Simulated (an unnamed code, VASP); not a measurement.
## AlZnNO (ZnO/AlN(10-10) interface) in two plane-wave programs

Wanted: the spread between two codes on one cell, functional and k mesh. Of the first pair: The structure shown is the start of the unnamed-code relaxation below; VASP solves that cell, so the two are compared at the walk's first step.

Program: the unnamed code. Level of theory: plane waves, with VASP 6.6.1 beside it; PBEsol. Results are calculated unless marked as measured.

**1. The structure**

The cell holds 40 atoms: 10 Zn, 10 O, 10 Al and 10 N. Its edges and angles: a = 3.112 Å, b = 4.982 Å, c = 28.141 Å, α = 90.0°, β = 90.0°, γ = 90.0°. The structure's axis is c.

Structure file:

```xyz
40
Lattice="3.1120 0.0000 0.0000 0.0000 4.9820 0.0000 0.0000 0.0000 28.1411" Properties=species:S:1:pos:R:3 pbc="T T T"
Zn    0.0000    4.9515    0.0000
Zn    1.5560    2.4605    1.0369
Zn    1.5560    4.9515    2.9302
Zn    0.0000    2.4605    3.9671
Zn    0.0000    4.9515    5.8604
Zn    1.5560    2.4605    6.8973
Zn    1.5560    4.9515    8.7907
Zn    0.0000    2.4605    9.8276
Zn    0.0000    4.9515   11.7209
Zn    1.5560    2.4605   12.7578
O     0.0000    1.9336   28.1212
O     1.5560    4.4246    1.0568
O     1.5560    1.9336    2.9103
O     0.0000    4.4246    3.9870
O     0.0000    1.9336    5.8405
O     1.5560    4.4246    6.9173
O     1.5560    1.9336    8.7707
O     0.0000    4.4246    9.8475
O     0.0000    1.9336   11.7010
O     1.5560    4.4246   12.7777
Al    1.5560    4.9819   14.5767
Al    0.0000    2.4909   15.4762
Al    0.0000    4.9819   17.2740
Al    1.5560    2.4909   18.1735
Al    1.5560    4.9819   19.9714
Al    0.0000    2.4909   20.8709
Al    0.0000    4.9819   22.6688
Al    1.5560    2.4909   23.5683
Al    1.5560    4.9819   25.3661
Al    0.0000    2.4909   26.2656
N     1.5560    1.9032   14.5764
N     0.0000    4.3942   15.4764
N     0.0000    1.9032   17.2738
N     1.5560    4.3942   18.1738
N     1.5560    1.9032   19.9712
N     0.0000    4.3942   20.8711
N     0.0000    1.9032   22.6685
N     1.5560    4.3942   23.5685
N     1.5560    1.9032   25.3659
N     0.0000    4.3942   26.2659
```

**2. The unnamed code: relaxation, PBEsol**

The unnamed code runs on its default PAW (the set named soft_2) files.

The two programs are compared at the cell with which this relaxation starts, whose forces are those of its first step.

File input.yaml:

```yaml
crystal:
  lattice:
    - [3.112, 0.0, 0.0]
    - [0.0, 4.982, 0.0]
    - [0.0, 0.0, 28.1411010818]
  atoms:
    - { symbol: Zn, position: [0.0, 0.993884585, 0.0] }
    - { symbol: O, position: [0.0, 0.388115415, -0.0007082411] }
    - { symbol: Zn, position: [0.5, 0.493884585, 0.0368461306] }
    - { symbol: O, position: [0.5, 0.888115415, 0.0375543717] }
    - { symbol: Zn, position: [0.5, 0.993884585, 0.1041261211] }
    - { symbol: O, position: [0.5, 0.388115415, 0.10341788] }
    - { symbol: Zn, position: [0.0, 0.493884585, 0.1409722517] }
    - { symbol: O, position: [0.0, 0.888115415, 0.1416804928] }
    - { symbol: Zn, position: [0.0, 0.993884585, 0.2082522422] }
    - { symbol: O, position: [0.0, 0.388115415, 0.2075440011] }
    - { symbol: Zn, position: [0.5, 0.493884585, 0.2450983728] }
    - { symbol: O, position: [0.5, 0.888115415, 0.2458066139] }
    - { symbol: Zn, position: [0.5, 0.993884585, 0.3123783633] }
    - { symbol: O, position: [0.5, 0.388115415, 0.3116701222] }
    - { symbol: Zn, position: [0.0, 0.493884585, 0.3492244939] }
    - { symbol: O, position: [0.0, 0.888115415, 0.349932735] }
    - { symbol: Zn, position: [0.0, 0.993884585, 0.4165044844] }
    - { symbol: O, position: [0.0, 0.388115415, 0.4157962433] }
    - { symbol: Zn, position: [0.5, 0.493884585, 0.453350615] }
    - { symbol: O, position: [0.5, 0.888115415, 0.4540588561] }
    - { symbol: Al, position: [0.5, 0.999980209, 0.5179854497] }
    - { symbol: "N", position: [0.5, 0.382019791, 0.5179770677] }
    - { symbol: Al, position: [0.0, 0.499980209, 0.5499484625] }
    - { symbol: "N", position: [0.0, 0.882019791, 0.5499568445] }
    - { symbol: Al, position: [0.0, 0.999980209, 0.6138368953] }
    - { symbol: "N", position: [0.0, 0.382019791, 0.6138285133] }
    - { symbol: Al, position: [0.5, 0.499980209, 0.6457999081] }
    - { symbol: "N", position: [0.5, 0.882019791, 0.6458082901] }
    - { symbol: Al, position: [0.5, 0.999980209, 0.7096883408] }
    - { symbol: "N", position: [0.5, 0.382019791, 0.7096799588] }
    - { symbol: Al, position: [0.0, 0.499980209, 0.7416513536] }
    - { symbol: "N", position: [0.0, 0.882019791, 0.7416597356] }
    - { symbol: Al, position: [0.0, 0.999980209, 0.8055397864] }
    - { symbol: "N", position: [0.0, 0.382019791, 0.8055314044] }
    - { symbol: Al, position: [0.5, 0.499980209, 0.8375027992] }
    - { symbol: "N", position: [0.5, 0.882019791, 0.8375111812] }
    - { symbol: Al, position: [0.5, 0.999980209, 0.9013912319] }
    - { symbol: "N", position: [0.5, 0.382019791, 0.9013828499] }
    - { symbol: Al, position: [0.0, 0.499980209, 0.9333542448] }
    - { symbol: "N", position: [0.0, 0.882019791, 0.9333626268] }
hamiltonian:
  xc: pbesol
kpoints:
  mp_grid: { grid: [10, 6, 1] }
scf:
  occupations: { method: fermi_dirac, width: 0.01 }
  convergence: { dr2_threshold: 1.0e-09 }
output:
  eigenvalues: true
  write_potential: true
  write_density: true
  volumetric_format: npy
  elf: true
relax:
  cell: { fix: [a, b, alpha, beta, gamma] }
  f_tol: 0.01
  max_steps: 40
checkpoint:
  write: sol.run
  compress: false
  write_wavefunctions: false
```

Started as:

```bash
> dft run input.yaml --threads 4 --pin off --max-ram 16384MiB --backend cpu --events-out ev --progress --plain --runs-dir out
```

Numbers of over 12 decimals in the logs are rounded to 6 here.

Output:

```text
Engine: dft, aarch64-unknown-linux-gnu
Pseudopotentials: kind: paw
Pseudopotential: Zn, paw, valence charge 12, recommended cutoff 420 eV (normal), Zn.paw
Pseudopotential: O, paw, valence charge 6, recommended cutoff 420 eV (normal), O.paw
Pseudopotential: Al, paw, valence charge 3, recommended cutoff 420 eV (normal), Al.paw
Pseudopotential: N, paw, valence charge 5, recommended cutoff 420 eV (normal), N.paw
Functional definition: PBEsol
  exchange = pbesol_x
  correlation = pbesol_c
Crystal: 40 atoms, lattice volume = 436.299 Å³
Basis set: ecut = 420 eV, 8549 PW (Γ), exchange–correlation on 48×72×384 points (8 copies of the dense FFT grid, shifted against one another)
Bands: 170, of which v1, the nominal top of the filled ones, is band 130 counted from 1 (129 counted from 0)
Symmetry: 2 space group operations
Space group: Pm (ITA 6), of the structure as read, at distance tolerance 7.6e-5 Å
k-points: 24 of 60 (time reversal used)
Non-local potential: Zn, projectors of the file, l = 0: 2, l = 1: 2, l = 2: 3, l = 3: 1
Non-local potential: O, projectors of the file, l = 0: 2, l = 1: 2, l = 2: 1
Non-local potential: Al, projectors of the file, l = 0: 2, l = 1: 2, l = 2: 1
Non-local potential: N, projectors of the file, l = 0: 2, l = 1: 2, l = 2: 1
PAW form: soft (Blöchl's): semilocal exchange-correlation on the pseudo side does not see the compensation charge
PAW frozen core: Zn, regenerated for the run's functional, and the local potential with it (the file was generated under x = pbe(κ = 0.804, μ = 0.219515), c = pbe(β = 0.066725))
PAW frozen core: O, regenerated for the run's functional, and the local potential with it (the file was generated under x = pbe(κ = 0.804, μ = 0.219515), c = pbe(β = 0.066725))
PAW frozen core: Al, regenerated for the run's functional, and the local potential with it (the file was generated under x = pbe(κ = 0.804, μ = 0.219515), c = pbe(β = 0.066725))
PAW frozen core: N, regenerated for the run's functional, and the local potential with it (the file was generated under x = pbe(κ = 0.804, μ = 0.219515), c = pbe(β = 0.066725))
PAW one-centre angular grid: Zn, 590 points (default); XC on 64 Gauss nodes
PAW one-centre angular grid: O, 110 points (default); XC on 64 Gauss nodes
PAW one-centre angular grid: Al, 110 points (default); XC on 64 Gauss nodes
PAW one-centre angular grid: N, 110 points (default); XC on 64 Gauss nodes
Initial density: superposition of atomic densities (neutral atoms: chi_scale 0, normalization atom), corrected by the library's trained network
Initial wavefunctions: pseudopotential atomic-orbital guess
Functional: x = pbesol(κ = 0.804, μ = 0.123457), c = pbesol(β = 0.046)
SCF iter   1: F=—  HF=-47480.779662 eV  |F-HF|=—  |Δ(HF+E_count)|=         —  Δρ=1.33e-2  dr2=6.78e-1  ethr=1.77e-3  ⟨swp⟩=6.0  Hψ=17589  notcnv=0  defer=315
preconditioner: auto → Resta (q_TF=auto, 2.503 Å⁻¹)  ε∞=5.9  [insulator: Δε(μ)=1.147 eV  Ē_g=12.908 eV  σ=0.010 eV  W_gap=1.00  n_scr=114 (ndim 8)  ℏωp=28.7 eV  f_vac=0.003  D(μ)=0.00/eV (n_scr^D=0)  ε∞_Penn≈5.9]
SCF iter   2: F=—  HF=-47480.609296 eV  |F-HF|=—  |Δ(HF+E_count)|=   1.70e-1  Δρ=4.18e-3  dr2=9.14e-2  ethr=2.61e-4  ⟨swp⟩=2.8  Hψ=7568  notcnv=0  defer=818
SCF iter   3: F=—  HF=-47480.588250 eV  |F-HF|=—  |Δ(HF+E_count)|=   2.10e-2  Δρ=1.31e-3  dr2=8.39e-3  ethr=3.51e-5  ⟨swp⟩=2.0  Hψ=6294  notcnv=0  defer=819
SCF iter   4: F=—  HF=-47480.586693 eV  |F-HF|=—  |Δ(HF+E_count)|=   1.56e-3  Δρ=5.89e-4  dr2=3.45e-3  ethr=3.23e-6  ⟨swp⟩=2.0  Hψ=6034  notcnv=0  defer=819
SCF iter   5: F=—  HF=-47480.586355 eV  |F-HF|=—  |Δ(HF+E_count)|=   3.38e-4  Δρ=1.41e-4  dr2=1.29e-3  ethr=1.33e-6  ⟨swp⟩=2.9  Hψ=5939  notcnv=0  defer=819
SCF iter   6: F=—  HF=-47480.586233 eV  |F-HF|=—  |Δ(HF+E_count)|=   1.22e-4  Δρ=1.14e-4  dr2=5.93e-4  ethr=4.97e-7  ⟨swp⟩=1.3  Hψ=3283  notcnv=0  defer=819
SCF iter   7: F=—  HF=-47480.586125 eV  |F-HF|=—  |Δ(HF+E_count)|=   1.08e-4  Δρ=5.20e-5  dr2=1.09e-4  ethr=2.28e-7  ⟨swp⟩=2.0  Hψ=4205  notcnv=0  defer=819
SCF iter   8: F=—  HF=-47480.586113 eV  |F-HF|=—  |Δ(HF+E_count)|=   1.15e-5  Δρ=7.10e-5  dr2=2.27e-5  ethr=4.18e-8  ⟨swp⟩=2.0  Hψ=5878  notcnv=0  defer=819
SCF iter   9: F=—  HF=-47480.585148 eV  |F-HF|=—  |Δ(HF+E_count)|=   9.65e-4  Δρ=2.14e-5  dr2=5.12e-6  ethr=8.71e-9  ⟨swp⟩=2.0  Hψ=5901  notcnv=0  defer=819
SCF iter  10: F=—  HF=-47480.585465 eV  |F-HF|=—  |Δ(HF+E_count)|=   3.17e-4  Δρ=8.41e-6  dr2=1.32e-6  ethr=1.97e-9  ⟨swp⟩=2.0  Hψ=6075  notcnv=0  defer=819
SCF iter  11: F=—  HF=-47480.585465 eV  |F-HF|=—  |Δ(HF+E_count)|=   1.94e-7  Δρ=2.99e-6  dr2=1.49e-7  ethr=5.07e-10  ⟨swp⟩=2.0  Hψ=4137  notcnv=0  defer=819
SCF iter  12: F=—  HF=-47480.585465 eV  |F-HF|=—  |Δ(HF+E_count)|=   2.71e-8  Δρ=1.79e-6  dr2=2.07e-8  ethr=5.75e-11  ⟨swp⟩=2.0  Hψ=5808  notcnv=0  defer=819
[...]
k-point 1: bands = [... 126 lower, 7.2287, 7.2812, 7.3126, 7.3843, 9.1754, 9.9161, 10.7742, 11.6810, ... 36 higher]
  k-point 2: bands = [... 126 lower, 7.0992, 7.1422, 7.2087, 7.2748, 10.1211, 10.6483, 11.3133, 11.9799, ... 36 higher]
  k-point 23: bands = [... 126 lower, 6.5077, 6.5077, 6.8325, 6.8326, 12.6722, 12.6723, 12.8883, 12.8884, ... 36 higher]
--- Relaxed structure (5 steps of the walk, 5 accepted, 1 SCFs on fresh bases) ---
  F+E_penalty+E_count = -47480.82874713 eV   max|allowed force component| = 4.786e-3 eV/Å   (the final SCF, on the basis selected at the relaxed cell)
  cell:  # Å, volume = 435.3022 Å³
    - [3.112, 0.0, 0.0]
    - [0.0, 4.982, 0]
    - [0.0, 0, 28.076799]
  atoms:
    - { symbol: Zn, position: [0.0, 0.991577, -0.00252816] }
    - { symbol: O, position: [0.0, 0.397371, -0.00370831] }
    - { symbol: Zn, position: [0.5, 0.505796, 0.035329] }
    - { symbol: O, position: [0.5, 0.900195, 0.037447] }
    - { symbol: Zn, position: [0.5, 1.005403, 0.103729] }
    - { symbol: O, position: [0.5, 0.400376, 0.101827] }
    - { symbol: Zn, position: [0.0, 0.506355, 0.139773] }
    - { symbol: O, position: [0.0, 0.900384, 0.141488] }
    - { symbol: Zn, position: [0.0, 1.006306, 0.208129] }
    - { symbol: O, position: [0.0, 0.400587, 0.206507] }
    - { symbol: Zn, position: [0.5, 0.506302, 0.244217] }
    - { symbol: O, position: [0.5, 0.900587, 0.245839] }
    - { symbol: Zn, position: [0.5, 1.006354, 0.312573] }
    - { symbol: O, position: [0.5, 0.400385, 0.310858] }
    - { symbol: Zn, position: [0.0, 0.505406, 0.348617] }
    - { symbol: O, position: [0.0, 0.900381, 0.350519] }
    - { symbol: Zn, position: [0.0, 1.005794, 0.417017] }
    - { symbol: O, position: [0.0, 0.400195, 0.414899] }
    - { symbol: Zn, position: [0.5, 0.491567, 0.454874] }
    - { symbol: O, position: [0.5, 0.897361, 0.456053] }
    - { symbol: Al, position: [0.5, 0.994792, 0.518757] }
    - { symbol: N, position: [0.5, 0.368682, 0.520358] }
    - { symbol: Al, position: [0.0, 0.489371, 0.550454] }
    - { symbol: N, position: [0.0, 0.870549, 0.549374] }
    - { symbol: Al, position: [0.0, 0.989865, 0.613898] }
    - { symbol: N, position: [0.0, 0.371349, 0.614620] }
    - { symbol: Al, position: [0.5, 0.489067, 0.646370] }
    - { symbol: N, position: [0.5, 0.871276, 0.645821] }
    - { symbol: Al, position: [0.5, 0.989382, 0.709964] }
    - { symbol: N, position: [0.5, 0.371330, 0.710420] }
    - { symbol: Al, position: [0.0, 0.489382, 0.742380] }
    - { symbol: N, position: [0.0, 0.871331, 0.741925] }
    - { symbol: Al, position: [0.0, 0.989068, 0.805974] }
    - { symbol: N, position: [0.0, 0.371276, 0.806524] }
    - { symbol: Al, position: [0.5, 0.489865, 0.838447] }
    - { symbol: N, position: [0.5, 0.871349, 0.837725] }
    - { symbol: Al, position: [0.5, 0.989370, 0.901891] }
    - { symbol: N, position: [0.5, 0.370548, 0.902970] }
    - { symbol: Al, position: [0.0, 0.494787, 0.933588] }
    - { symbol: N, position: [0.0, 0.868679, 0.931987] }
```

It took 11 min on 4 threads of Arm Neoverse V1, shared host; peak memory 2.6 GiB.

**3. VASP: single point, PBEsol, start cell, pair 1**

The same cell, functional, mesh and smearing now go to VASP, with its own data sets.

Lines of VASP's logs that name or quote its potential files are left out.

File INCAR:

```
SYSTEM = AlZnNO
PREC = Accurate
ENCUT = 520
EDIFF = 1E-06
NELM = 120
ISMEAR = -1
SIGMA = 0.01
LREAL = Auto
ALGO = Normal
GGA = PS
NBANDS = 160
LORBIT = 11
LWAVE = .FALSE.
LCHARG = .FALSE.
ISIF = 2
LASPH = .TRUE.
GGA_COMPAT = .FALSE.
EFERMI = MIDGAP
KPAR = 4
```

File POSCAR:

```
AlZnNO
1.0
    3.1120000000      0.0000000000      0.0000000000
    0.0000000000      4.9820000000      0.0000000000
    0.0000000000      0.0000000000     28.1411010000
Zn O Al N
10 10 10 10
Direct
    0.0000000000      0.9938845845      0.0000000000
    0.5000000000      0.4938845845      0.0368461419
    0.5000000000      0.9938845845      0.1041261321
    0.0000000000      0.4938845845      0.1409722384
    0.0000000000      0.9938845845      0.2082522287
    0.5000000000      0.4938845845      0.2450983705
    0.5000000000      0.9938845845      0.3123783607
    0.0000000000      0.4938845845      0.3492245026
    0.0000000000      0.9938845845      0.4165044928
    0.5000000000      0.4938845845      0.4533505992
    0.0000000000      0.3881154155      0.9992917477
    0.5000000000      0.8881154155      0.0375543587
    0.5000000000      0.3881154155      0.1034178798
    0.0000000000      0.8881154155      0.1416804908
    0.0000000000      0.3881154155      0.2075440119
    0.5000000000      0.8881154155      0.2458066228
    0.5000000000      0.3881154155      0.3116701084
    0.0000000000      0.8881154155      0.3499327194
    0.0000000000      0.3881154155      0.4157962405
    0.5000000000      0.8881154155      0.4540588515
    0.5000000000      0.9999801285      0.5179854548
    0.0000000000      0.4999801285      0.5499484544
    0.0000000000      0.9999801285      0.6138368929
    0.5000000000      0.4999801285      0.6457998925
    0.5000000000      0.9999801285      0.7096883310
    0.0000000000      0.4999801285      0.7416513661
    0.0000000000      0.9999801285      0.8055398046
    0.5000000000      0.4999801285      0.8375028042
    0.5000000000      0.9999801285      0.9013912427
    0.0000000000      0.4999801285      0.9333542423
    0.5000000000      0.3820198715      0.5179770685
    0.0000000000      0.8820198715      0.5499568407
    0.0000000000      0.3820198715      0.6138285066
    0.5000000000      0.8820198715      0.6458082788
    0.5000000000      0.3820198715      0.7096799446
    0.0000000000      0.8820198715      0.7416597524
    0.0000000000      0.3820198715      0.8055314183
    0.5000000000      0.8820198715      0.8375111905
    0.5000000000      0.3820198715      0.9013828563
    0.0000000000      0.8820198715      0.9333626286
```

File KPOINTS:

```
Automatic mesh
0
Gamma
10 6 1
0 0 0
```

Potentials, in the order of the species: Zn, O, Al and N (PBE family, release 64).

Started as:

```bash
> mpirun -np 4 vasp_std
```

Output:

```text
[banner, memory and clock lines left out]
running    4 mpi-ranks, on    1 nodes
[...]
|                                                                             |
|               ----> ADVICE to this user running VASP <----                  |
|                                                                             |
|     You enforced a specific xc type in the INCAR file but a different       |
|     [... a line on the potential file left out ...]
|     I HOPE YOU KNOW WHAT YOU ARE DOING!                                     |
|                                                                             |

 LDA part: xc-table for (Slater+PW92), standard interpolation
 POSCAR, INCAR and KPOINTS ok, starting setup
[...]
entering main loop
       N       E                     dE             d eps       ncg     rms          rms(c)
DAV:   1     0.311094958345E+04    0.31109E+04   -0.11227E+05  7680   0.199E+03
DAV:   2     0.433227098740E+03   -0.26777E+04   -0.25246E+04  7696   0.541E+02
DAV:   3    -0.218512290311E+03   -0.65174E+03   -0.61780E+03  8264   0.232E+02
DAV:   4    -0.288429379284E+03   -0.69917E+02   -0.69015E+02  8944   0.821E+01
[...]
DAV:  16    -0.253285323605E+03    0.73497E-05   -0.15720E-04 11512   0.655E-02    0.189E-02
DAV:  17    -0.253285323719E+03   -0.11343E-06   -0.38378E-05  8816   0.391E-02    0.130E-02
DAV:  18    -0.253285322885E+03    0.83397E-06   -0.84100E-06 10496   0.229E-02
   1 F= -.25328532E+03 E0= -.25328532E+03  d E =0.000000E+00
```

Parts of OUTCAR (step 3):

```text
  Total       11.2013469     12.6237148     -1.2290113      0.0000000     -0.1598311      0.0000000
  in kB       41.1335728     46.3567904     -4.5131740      0.0000000     -0.5869317      0.0000000
  external PRESSURE =      27.6590631 kB  Pullay stress =       0.0000000 kB

 POSITION                                       TOTAL-FORCE (eV/Angst)
 -----------------------------------------------------------------------------------
      0.00000      4.95153      0.00000         0.000000     -0.413042     -0.432169
      1.55600      2.46053      1.03689         0.000000      0.188466      0.207157
      1.55600      4.95153      2.93022         0.000000     -0.069837     -0.049601
      0.00000      2.46053      3.96711         0.000000      0.016586      0.028800
      0.00000      4.95153      5.86045         0.000000     -0.011238     -0.020762
      1.55600      2.46053      6.89734         0.000000     -0.014067      0.014332
      1.55600      4.95153      8.79067         0.000000      0.021357     -0.044167
      0.00000      2.46053      9.82756         0.000000     -0.081105      0.053031
      0.00000      4.95153     11.72089         0.000000      0.218077     -0.286091
      1.55600      2.46053     12.75779         0.000000     -0.317134     -0.110435
      0.00000      1.93359     28.12117         0.000000      0.637344     -1.351524
      1.55600      4.42459      1.05682         0.000000      0.044055      0.387360
      1.55600      1.93359      2.91029         0.000000      0.021119     -0.111076
      0.00000      4.42459      3.98705         0.000000      0.009648      0.047907
[...]
-----------------------------------------------------------------------------------
    total drift:                                0.000000      0.029336      0.018859

  FREE ENERGIE OF THE ION-ELECTRON SYSTEM (eV)
  ---------------------------------------------------
  free  energy   TOTEN  =      -253.2853228847 eV

  energy  without entropy=     -253.2853228847  energy(sigma->0) =     -253.28532288

[... 3 further parts left out ...]
[key lines of the parts left out:]
E-fermi :   4.4002
```

The run ends at a pressure of 2.77 GPa, with forces up to 1.5 eV/Å.

**4. Differences**

Known differences besides the potentials themselves: the cutoff is 420 eV in the unnamed code and 520 eV in VASP (PREC = Accurate, projectors in real space); the unnamed code makes its cores anew for this functional, VASP keeps those of its PBE data sets. Total energies have different zeros and are not compared.

Forces on 7 of the 40 atoms, those with the largest forces and the largest differences (eV/Å; atoms numbered as in POSCAR):

```tsv
atom	unnamed code x, y, z	VASP x, y, z
Zn1	0.000, -0.398, -0.400	0.000, -0.413, -0.432
O11	0.000, 0.614, -1.279	0.000, 0.637, -1.352
O20	0.000, 0.580, 0.882	0.000, 0.604, 0.947
Al29	0.000, -0.276, 0.536	0.000, -0.273, 0.535
Al30	0.000, 0.316, 0.660	0.000, 0.317, 0.659
N31	0.000, -0.596, 0.959	0.000, -0.612, 1.015
N40	0.000, -0.456, -0.402	0.000, -0.466, -0.446
```

The forces differ by 13 meV/Å r.m.s., which is 5.0 % of the r.m.s. force of 0.263 eV/Å (both taken over all components).

**5. The unnamed code: relaxation, PBEsol**

This run makes the geometry at which the two programs are then compared. The cell compared in this pair holds 435.30 Å³, against 436.30 Å³ for the pair before.

The structure compared here is the end of the unnamed-code relaxation.

This is the run of step 2 again, met here at its other cell.

[end of part 1 of 2]

[Lines on the potential files, build, host, timing and source positions are cut from VASP's logs without a mark.]

[Logs are printed without paths, hosts, clocks, repeated set-up lines and the standing remarks that a program may print on its own settings, such as how far it seeks lower states.]

[Hosts, paths, dates, database ids (printed as entryN), source tags and the programs' standing remarks are cut or masked in the printed files.]

[VASP runs that did not converge can be left out without a line of their own.]
